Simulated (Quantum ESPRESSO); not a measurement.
```
CELL_PARAMETERS angstrom
      0.00000     4.72635     4.72635
      4.72635     0.00000     4.72635
      4.72635     4.72635     0.00000
ATOMIC_POSITIONS crystal
  K  0.50000 0.50000 0.50000
  Cs 0.25000 0.25000 0.25000
  Cs 0.75000 0.75000 0.75000
  In 0.00000 0.00000 0.00000
  F  0.22398 0.77602 0.77602
  F  0.77602 0.22398 0.22398
  F  0.77602 0.22398 0.77602
  F  0.22398 0.77602 0.22398
  F  0.77602 0.77602 0.22398
  F  0.22398 0.22398 0.77602
```
The geometry is a computed Materials Project entry, not a measured one. It is Cs2KInF6 in Fm-3m; whether this form has been observed was not checked. Stability against distortions was not tested.

With PBE (a modified build of Quantum ESPRESSO; gradients by PAW reconstruction on its ground state; JTH PAW datasets, 22.5 Ha):

```json
[
 {"quantity": "Vzz F (a.u.)", "PBE": "0.789"}
]
```

Cores are frozen. Against all-electron runs on small test molecules, this scheme's |Vzz| missed by −6 to +4 % (−29 % in KF) on F. Static lattice: thermal averaging is not included.

Task: What does the LDA, on its own JTH datasets and the same geometry, give?

Result: 
| quantity | LDA | LDA − PBE |
|---|---|---|
| Vzz F (a.u.) | 0.809 | +0.020 |
